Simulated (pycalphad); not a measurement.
CALPHAD calculation (pycalphad, COST 507 light-alloy database (1999)), 1 atm. These are 1990s assessments: newer ones move some temperatures and phases. Kinetics are ignored, which matters at the lower temperatures.

Molar enthalpy of Mn-7.568Ti (wt.%) in equilibrium (SER reference):

```
T (°C)  H (kJ/mol)        phases
------  ----------  ------------
1877         89.46        liquid
1777         84.68        liquid
1677         79.89        liquid
1577         75.11        liquid
1477         70.33        liquid
1377         65.56        liquid
1277         60.82        liquid
1227         58.45        liquid
1177         44.15   bcc + MN4TI
1127         38.07  β-Mn + MN4TI
1077         36.03  β-Mn + MN4TI
977          30.84   α-Mn + β-Mn
877          26.28          α-Mn
777          22.38          α-Mn
677          18.62          α-Mn
577          15.01          α-Mn
477          11.55          α-Mn
377           8.23          α-Mn
277           5.07          α-Mn
```

Cooling from 1227 °C to 1177 °C, across the freezing range, releases 14.3 kJ/mol, or 263 J/g. The slope is 47 J/(mol K) in the liquid and 122 J/(mol K) just below the solidus, where it includes any heat of precipitation. Liquidus 1214 °C, solidus 1205 °C. Changes were sought between steps of 50 K, so a narrower field can be missed.

Database names, with the compositions (at.%) that they take in these runs: MN4TI: Mn 82 Ti 18.
